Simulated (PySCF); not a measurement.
Gas-phase reaction: 2 C3H4 (allene) + 4 H → 3 C2H4

Method: PySCF energies plus ideal-gas RRHO corrections (1 bar). Table values come from the NASA 1993 polynomials. † marks an energy on the PBE0/def2-TZVP geometry and frequencies; other levels use their own. CCSD(T) freezes the core. 6-31G* has spherical d functions here. Open shells (unrestricted): H (multiplicity 2); the rest are closed-shell singlets. B3LYP is the form with VWN-RPA correlation. For this reaction the table lies outside the span of B3LYP, CCSD(T), M06-2X, MP2, PBE0, r2SCAN, ωB97M-V, ωB97X-V in their largest bases here; which side is off was not settled. CCSD(T) isn't extrapolated to the basis-set limit; its ΔH°(298 K) is -1056.3 kJ in def2-SVP and -1086.4 kJ in def2-TZVPP. The harmonic model lacks anharmonicity and excited electronic states, which grow with temperature; levels with a mode under 35 cm⁻¹ are left out.

log10 K (1 bar standard state):

```csv
T (K),table,B3LYP/6-31G*,CCSD(T)/def2-SVP†,HF/6-31G*,HF/def2-TZVP†
500,99.1,97.2,95.0,78.3,78.9
600,79.7,78.2,76.3,62.4,62.9
1000,40.6,39.7,38.5,30.2,30.5
1400,23.6,23.0,22.1,16.2,16.4
1800,14.0,13.6,12.9,8.3,8.4
```
Ten kJ in ΔG° is worth 1.04 decades in K at 500 K and 0.29 at 1800 K.
